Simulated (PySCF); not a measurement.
Gas-phase reaction: 2 SiF₂(OH)₂ + SiO ⇌ SiF(OH)₃ + SiO₂ + SiHF₃

Energies from PySCF, thermal terms from the rigid-rotor harmonic-oscillator model, ideal gas at 1 bar. † marks an energy on the PBE0/def2-TZVP geometry and frequencies; other levels use their own. MP2 and CCSD(T) freeze the core. All species are closed-shell singlets. B3LYP is the form with VWN-RPA correlation. No R ln 2 is added for the mirror-image form of SiF₂(OH)₂, SiF(OH)₃. SiF₂(OH)₂, SiF(OH)₃: computed as isolated molecules; such fragments, hydroxides, amides, oligomers or adducts are transient or little studied in the gas. MP2 isn't extrapolated to the basis-set limit; its ΔH°(298 K) is 166.3 kJ in def2-SVP and 151.3 kJ in def2-TZVPP. CCSD(T) isn't extrapolated to the basis-set limit; its ΔH°(298 K) is 183.2 kJ in def2-SVP and 170.4 kJ in def2-TZVPP. The harmonic model lacks anharmonicity and excited electronic states, which grow with temperature; levels with a mode under 35 cm⁻¹ are left out. Internal rotation in SiF₂(OH)₂, SiF(OH)₃ is treated as a harmonic vibration of one conformer, which makes the entropy rough. Warning, large T1 diagnostic: SiO, SiO₂ (CCSD(T)/def2-TZVPP†). Warning, point group unlike the PBE0 one: SiF(OH)₃ (PBE/def2-SVP).

| level | ΔE electronic, kJ | ΔH°(298 K), kJ | ΔS°(298 K), J/K | ΔG°(2000 K), kJ |
|---|---|---|---|---|
| B3LYP/def2-TZVP† | 162 | 156 | -25 | 211 |
| BLYP/def2-TZVP† | 141 | 135 | -25 | 190 |
| CCSD(T)/def2-TZVPP† | 176 | 170 | -25 | 225 |
| MP2/def2-TZVPP† | 157 | 151 | -25 | 206 |
| PBE/def2-SVP | 155 | 149 | -15 | 183 |
| PBE0/def2-QZVP† | 172 | 166 | -25 | 221 |
| PBE0/def2-SVP† | 181 | 175 | -25 | 230 |
| PBE0/def2-TZVP | 167 | 162 | -25 | 216 |
| r2SCAN/def2-TZVP† | 150 | 145 | -25 | 200 |
| LDA/def2-TZVP† | 163 | 157 | -25 | 212 |
| ωB97X-V/def2-TZVP† | 169 | 163 | -25 | 218 |
ΔH° is lowest at BLYP/def2-TZVP† and highest at PBE0/def2-SVP†. No reference value is set beside these.
